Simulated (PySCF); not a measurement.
C4H11Ge, charge +1, singlet, geometry from GFN2-xTB (a state made from the parent by changing its charge); DF-B3LYP/6-31G* run with PySCF.

Here is a job for PySCF.
```python
from pyscf import gto, scf, dft

mol = gto.M(
    atom='''
C    -1.02702939    1.11694909   -1.27117186
C    -0.85888440   -0.09061558   -0.36669779
C    -0.82800152   -1.39229470   -1.14064660
C    -1.81361696   -0.08740690    0.80745059
Ge    1.10105706    0.10855219    0.48245816
H    -2.00154188    1.05328208   -1.75530298
H    -0.99496567    2.05101403   -0.70911768
H    -0.26920108    1.14102867   -2.05610305
H    -0.71366321   -2.25287965   -0.48084348
H    -1.76878895   -1.50543402   -1.67844491
H    -0.02588732   -1.39774054   -1.88321167
H    -1.66822110   -0.95779297    1.44870377
H    -1.71169510    0.82161195    1.40515435
H    -2.83621088   -0.11747452    0.43276903
H     1.47959219    0.68545858    1.88359340
H     2.44195085   -0.27453491   -0.21946383
''',
    basis='6-31g*',
    charge=1,
    verbose=4,
)

mf = dft.RKS(mol)
mf.xc = 'b3lyp'
mf = mf.density_fit(auxbasis='def2-universal-jkfit')
mf.kernel()
```

What the program printed (banner, timings and long lists left out):

```
PySCF version 2.14.0

[INPUT] verbose = 4
[INPUT] num. atoms = 16
[INPUT] num. electrons = 66
[INPUT] charge = 1
[INPUT] spin (= nelec alpha-beta = 2S) = 0
[INPUT] symmetry False subgroup None
[INPUT] Mole.unit = angstrom
[INPUT] Symbol           X                Y                Z      unit          X                Y                Z       unit  Magmom
[INPUT]  1 C     -1.027029390000   1.116949090000  -1.271171860000 AA   -1.940804268979   2.110727875182  -2.402166672654 Bohr   0.0
[INPUT]  2 C     -0.858884400000  -0.090615580000  -0.366697790000 AA   -1.623056288661  -0.171238628819  -0.692958393583 Bohr   0.0
[INPUT]  3 C     -0.828001520000  -1.392294700000  -1.140646600000 AA   -1.564696103524  -2.631055667683  -2.155509678916 Bohr   0.0
[INPUT]  4 C     -1.813616960000  -0.087406900000   0.807450590000 AA   -3.427239349266  -0.165175102397   1.525860474218 Bohr   0.0
[INPUT]  5 Ge     1.101057060000   0.108552190000   0.482458160000 AA    2.080696290919   0.205133909322   0.911713788962 Bohr   0.0
[INPUT]  6 H     -2.001541880000   1.053282080000  -1.755302980000 AA   -3.782365980047   1.990414663112  -3.317041897833 Bohr   0.0
[INPUT]  7 H     -0.994965670000   2.051014030000  -0.709117680000 AA   -1.880212619644   3.875854794340  -1.340038205287 Bohr   0.0
[INPUT]  8 H     -0.269201080000   1.141028670000  -2.056103050000 AA   -0.508716313637   2.156231686577  -3.885471648383 Bohr   0.0
[INPUT]  9 H     -0.713663210000  -2.252879650000  -0.480843480000 AA   -1.348628012078  -4.257325530106  -0.908662485983 Bohr   0.0
[INPUT] 10 H     -1.768788950000  -1.505434020000  -1.678444910000 AA   -3.342526687657  -2.844857996403  -3.171801195070 Bohr   0.0
[INPUT] 11 H     -0.025887320000  -1.397740540000  -1.883211670000 AA   -0.048919944899  -2.641346813802  -3.558754290885 Bohr   0.0
[INPUT] 12 H     -1.668221100000  -0.957792970000   1.448703770000 AA   -3.152480994221  -1.809966397334   2.737653360925 Bohr   0.0
[INPUT] 13 H     -1.711695100000   0.821611950000   1.405154350000 AA   -3.234634947760   1.552621566170   2.655356884241 Bohr   0.0
[INPUT] 14 H     -2.836210880000  -0.117474520000   0.432769030000 AA   -5.359661794712  -0.221994669415   0.817814941894 Bohr   0.0
[INPUT] 15 H      1.479592190000   0.685458580000   1.883593400000 AA    2.796024015145   1.295328985933   3.559475656038 Bohr   0.0
[INPUT] 16 H      2.441950850000  -0.274534910000  -0.219463830000 AA    4.614618316149  -0.518795791532  -0.414726532948 Bohr   0.0

nuclear repulsion = 353.855674047803
number of shells = 58
number of NR pGTOs = 247
number of NR cGTOs = 110
basis = 6-31g*
ecp = {}

******** <class 'pyscf.df.df_jk.DFRKS'> ********
method = DFRKS
initial guess = minao
damping factor = 0
level_shift factor = 0
DIIS = <class 'pyscf.scf.diis.CDIIS'>
diis_start_cycle = 1
diis_space = 8
diis_damp = 0
SCF conv_tol = 1e-09
SCF conv_tol_grad = None
SCF max_cycles = 50
direct_scf = False
XC library pyscf.dft.libxc version 7.1.2
    S. Lehtola, C. Steigemann, M. J. T. Oliveira, and M. A. L. Marques,  SoftwareX 7, 1–5 (2018)
XC functionals = b3lyp
    P. J. Stephens, F. J. Devlin, C. F. Chabalowski, and M. J. Frisch,  J. Phys. Chem. 98, 11623 (1994)
radial grids:
    Treutler-Ahlrichs [JCP 102, 346 (1995); DOI:10.1063/1.469408] (M4) radial grids

becke partition: Becke, JCP 88, 2547 (1988); DOI:10.1063/1.454033
pruning grids: <function nwchem_prune>
grids dens level: 3
symmetrized grids: False
atomic radii adjust function: <function treutler_atomic_radii_adjust>
small_rho_cutoff = 0
Set gradient conv threshold to 3.16228e-05
Initial guess from minao.
tot grids = 185000
******** <class 'pyscf.df.df.DF'> ********
auxbasis = def2-universal-jkfit
init E= -2235.22819045777
  HOMO = -0.294845384259256  LUMO = -0.133803075807476  gap/eV = 4.38218
cycle= 1 E= -2235.40828400534  delta_E= -0.18  |g|= 0.642  |ddm|= 3.33
  HOMO = -0.455762527108087  LUMO = -0.390170107568574  gap/eV = 1.78486
cycle= 2 E= -2235.32574477814  delta_E= 0.0825  |g|= 0.889  |ddm|= 1.71
  HOMO = -0.4833811714384  LUMO = -0.33188319819486  gap/eV = 4.12247
cycle= 3 E= -2235.49882423115  delta_E= -0.173  |g|= 0.104  |ddm|= 1.02
  HOMO = -0.471880094404711  LUMO = -0.326876755751037  gap/eV = 3.94574
cycle= 4 E= -2235.50129736373  delta_E= -0.00247  |g|= 0.0473  |ddm|= 0.154
  HOMO = -0.473954974343017  LUMO = -0.325299133288528  gap/eV = 4.04513
cycle= 5 E= -2235.50187144133  delta_E= -0.000574  |g|= 0.00644  |ddm|= 0.0481
  HOMO = -0.473975753412617  LUMO = -0.325337456208814  gap/eV = 4.04465
cycle= 6 E= -2235.50188199645  delta_E= -1.06e-05  |g|= 0.00234  |ddm|= 0.00968
  HOMO = -0.474101366941414  LUMO = -0.325518572482925  gap/eV = 4.04314
cycle= 7 E= -2235.50188331058  delta_E= -1.31e-06  |g|= 0.000405  |ddm|= 0.00255
  HOMO = -0.474131674196056  LUMO = -0.325555184625115  gap/eV = 4.04297
cycle= 8 E= -2235.50188335756  delta_E= -4.7e-08  |g|= 0.000149  |ddm|= 0.000612
  HOMO = -0.474127240265701  LUMO = -0.325537062249309  gap/eV = 4.04334
cycle= 9 E= -2235.50188336466  delta_E= -7.1e-09  |g|= 2.15e-05  |ddm|= 0.000209
  HOMO = -0.474124828197005  LUMO = -0.325534283830919  gap/eV = 4.04335
cycle= 10 E= -2235.50188336477  delta_E= -1.17e-10  |g|= 9.57e-06  |ddm|= 3.09e-05
  HOMO = -0.474126319103616  LUMO = -0.325536513384352  gap/eV = 4.04333
Extra cycle  E= -2235.50188336478  delta_E= -5.46e-12  |g|= 1.1e-05  |ddm|= 2.22e-05
converged SCF energy = -2235.50188336478
```
